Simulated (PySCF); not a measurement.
# Exercise with solution: chemical shift, span and skew from a shielding tensor

octachlorotrisilane (Cl₈Si₃), SMILES Cl[Si](Cl)(Cl)[Si](Cl)(Cl)[Si](Cl)(Cl)Cl. Atoms are numbered in the order given.

```xyz
11

Cl     1.9268     1.6805    -1.5400
Si     1.9384     0.0000    -0.3479
Cl     1.9268    -1.6805    -1.5400
Cl     3.6125     0.0000     0.8487
Si     0.0000     0.0000     0.9496
Cl     0.0000    -1.7028     2.1268
Cl     0.0000     1.7028     2.1268
Si    -1.9384     0.0000    -0.3479
Cl    -1.9268     1.6805    -1.5400
Cl    -3.6125     0.0000     0.8487
Cl    -1.9268    -1.6805    -1.5400
```
Charge 0, spin multiplicity 1.

The structure is a stationary point at B3LYP-D3(BJ)/def2-SVP. Other conformers were not sampled.

GIAO shieldings from PBE0/pcSseg-1 (PySCF), non-relativistic, no solvent. The symmetric part of the tensor of Si2 has the principal values 294.7, 330.3, 342.5 ppm. The same nucleus in TMS has σ = 352.7 ppm at this level (PySCF, at its B3LYP-D3(BJ)/def2-TZVP geometry). Without spin–orbit terms, shifts of atoms bonded to Cl or Br come out too high.

**Question.** Work out the isotropic shielding, the ²⁹Si shift against TMS, the span and the skew.

**Answer.** 
σ(iso) = (σ11 + σ22 + σ33)/3 = 322.5 ppm. δ = σ(ref) − σ(iso) = 352.7 − (322.5) = 30.2 ppm.
Span Ω = σ33 − σ11 = 47.8 ppm. Skew κ = 3(σ(iso) − σ22)/Ω = -0.49. Tumbling in solution averages the tensor to δ; in a static solid the shielding alone would spread this spin-1/2 line over Ω.
